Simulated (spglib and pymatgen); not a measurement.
```yaml
crystal:
  lattice:
    - [3.46207, 0.00000, 0.00000]
    - [-1.73104, 2.99824, 0.00000]
    - [0.00000, 0.00000, 11.82544]
  atoms:
    - { symbol: Mn, position: [0.66667, 0.33333, 0.25000] }
    - { symbol: Mn, position: [0.33333, 0.66667, 0.75000] }
    - { symbol: In, position: [0.00000, 0.00000, 0.50000] }
    - { symbol: In, position: [0.00000, 0.00000, 0.00000] }
    - { symbol: O, position: [0.66667, 0.33333, 0.41547] }
    - { symbol: O, position: [0.33333, 0.66667, 0.58453] }
    - { symbol: O, position: [0.33333, 0.66667, 0.91547] }
    - { symbol: O, position: [0.66667, 0.33333, 0.08453] }
    - { symbol: O, position: [0.00000, 0.00000, 0.25000] }
    - { symbol: O, position: [0.00000, 0.00000, 0.75000] }
```

Problem. Give the reciprocal lattice vectors (with 2π) and the volume of the Brillouin zone.

Solution. rows in 1/Å:
```
1.8149  1.0478  0.0000
0.0000  2.0956  0.0000
0.0000  0.0000  0.5313
```

Zone volume 2.021 Å⁻³.

Problem. How many irreducible k-points remain of a Γ-centred 18×18×4 mesh, with time reversal?

Solution. 111 of 1296.

Problem. Which high-symmetry points and path would a band plot use?

Solution. One answer among several that fit: the path of Hinuma et al. (seekpath, lattice type hP2): Γ–M, M–K, K–Γ, Γ–A, A–L, L–H, H–A, L–M, H–K.

| point | k1 | k2 | k3 |
|---|---|---|---|
| Γ | 0.0000 | 0.0000 | 0.0000 |
| M | 0.5000 | 0.0000 | 0.0000 |
| K | 0.3333 | 0.3333 | 0.0000 |
| A | 0.0000 | 0.0000 | 0.5000 |
| L | 0.5000 | 0.0000 | 0.5000 |
| H | 0.3333 | 0.3333 | 0.5000 |

Structure: Materials Project mp-550807, relaxed with DFT. By spglib and pymatgen, symprec 0.01 Å.
